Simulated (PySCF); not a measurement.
Gas-phase reaction: Sb₄ + 6 HCl → 2 SbH₃ + 2 SbCl₃

Energies from PySCF, thermal terms from the rigid-rotor harmonic-oscillator model, ideal gas at 1 bar. † marks an energy on the PBE0/def2-TZVP geometry and frequencies; other levels use their own. All species are closed-shell singlets. B3LYP is the form with VWN-RPA correlation. Sb: scalar-relativistic def2 core potential, no spin-orbit coupling.

PBE/def2-SVP gives ΔH°(298 K) = -77 kJ.

What do M06-2X/def2-TZVP†, B3LYP/def2-TZVP†, ωB97M-V/def2-TZVP† give?

M06-2X/def2-TZVP†: -114 kJ; B3LYP/def2-TZVP†: -95 kJ; ωB97M-V/def2-TZVP†: -105 kJ. For scale, ΔH°(298 K) is -77 kJ at this level, -105 kJ at ωB97M-V/def2-TZVP†, and runs from -414 to 104 kJ over the 18 levels computed († marks an energy on the PBE0/def2-TZVP geometry).
